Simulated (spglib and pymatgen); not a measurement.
```yaml
crystal:
  lattice:
    - [0.00000, 5.77295, 5.77295]
    - [5.77295, 0.00000, 5.77295]
    - [5.77295, 5.77295, 0.00000]
  atoms:
    - { symbol: Mg, position: [0.30728, 0.30728, 0.69272] }
    - { symbol: Mg, position: [0.55728, 0.55728, 0.94272] }
    - { symbol: Mg, position: [0.69272, 0.69272, 0.30728] }
    - { symbol: Mg, position: [0.94272, 0.94272, 0.55728] }
    - { symbol: Mg, position: [0.69272, 0.30728, 0.30728] }
    - { symbol: Mg, position: [0.94272, 0.55728, 0.55728] }
    - { symbol: Mg, position: [0.30728, 0.69272, 0.69272] }
    - { symbol: Mg, position: [0.55728, 0.94272, 0.94272] }
    - { symbol: Mg, position: [0.30728, 0.69272, 0.30728] }
    - { symbol: Mg, position: [0.55728, 0.94272, 0.55728] }
    - { symbol: Mg, position: [0.69272, 0.30728, 0.69272] }
    - { symbol: Mg, position: [0.94272, 0.55728, 0.94272] }
    - { symbol: Ti, position: [0.62500, 0.12500, 0.12500] }
    - { symbol: Ti, position: [0.12500, 0.12500, 0.62500] }
    - { symbol: Ti, position: [0.12500, 0.62500, 0.12500] }
    - { symbol: Ti, position: [0.12500, 0.12500, 0.12500] }
    - { symbol: Ni, position: [0.23919, 0.92027, 0.92027] }
    - { symbol: Ni, position: [0.32973, 0.32973, 0.01081] }
    - { symbol: Ni, position: [0.92027, 0.23919, 0.92027] }
    - { symbol: Ni, position: [0.32973, 0.32973, 0.32973] }
    - { symbol: Ni, position: [0.92027, 0.92027, 0.92027] }
    - { symbol: Ni, position: [0.32973, 0.01081, 0.32973] }
    - { symbol: Ni, position: [0.92027, 0.92027, 0.23919] }
    - { symbol: Ni, position: [0.01081, 0.32973, 0.32973] }
```

Problem. Give the reciprocal lattice vectors (with 2π) and the volume of the Brillouin zone.

Solution. rows in 1/Å:
```
-0.5442   0.5442   0.5442
 0.5442  -0.5442   0.5442
 0.5442   0.5442  -0.5442
```

Zone volume 0.6446 Å⁻³.

Problem. Reduce the Γ-centred 4×4×4 Monkhorst–Pack mesh by symmetry and time reversal: how many points are left?

Solution. 8 of 64.

Coordinates from mp-1191806 of the Materials Project (computed, not measured). Analysis: spglib and pymatgen, 0.01 Å.
